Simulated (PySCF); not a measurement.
Ga(OAc)2(OH), SMILES [O](C(=O)C)[Ga]([O]C(=O)C)[OH], singlet (GFN2-xTB optimised geometry):

```
17

Ga    -0.368     0.004     0.000
O     -0.675     0.810    -1.861
C     -1.088     1.825    -1.266
C     -1.583     3.014    -2.027
O     -1.074     1.861     0.000
H     -2.338     3.537    -1.447
H     -1.975     2.697    -2.989
H     -0.743     3.687    -2.194
O      0.547    -0.058     1.889
C      1.626    -0.036     1.264
C      2.935    -0.069     1.988
O      1.618     0.004     0.000
H      3.732     0.272     1.333
H      3.134    -1.097     2.289
H      2.874     0.543     2.883
O     -1.460    -1.342    -0.029
H     -1.626    -1.861     0.758
```

Level of theory: PBE0/def2-SVP (PySCF).

What are the frontier orbital energies and the dipole moment?

HOMO-2 -8.95 eV, HOMO-1 -8.64 eV, HOMO -8.48 eV, LUMO -0.11 eV, LUMO+1 0.02 eV; dipole moment 2.26 D.

On the same geometry PBE/def2-SVP (PySCF 2.14.0) gives HOMO-2 -7.17 eV, HOMO-1 -6.86 eV, HOMO -6.69 eV, LUMO -1.14 eV, LUMO+1 -1.02 eV; dipole moment 2.08 D.

Meta-Löwdin charges at PBE0/def2-SVP: Ga1 1.00, O2 -0.45, C3 0.54, C4 -0.33, O5 -0.47, H6 0.13, H7 0.13, H8 0.14, O9 -0.47, C10 0.53, C11 -0.33, O12 -0.47, H13 0.13, H14 0.14, H15 0.13, O16 -0.66, H17 0.33.
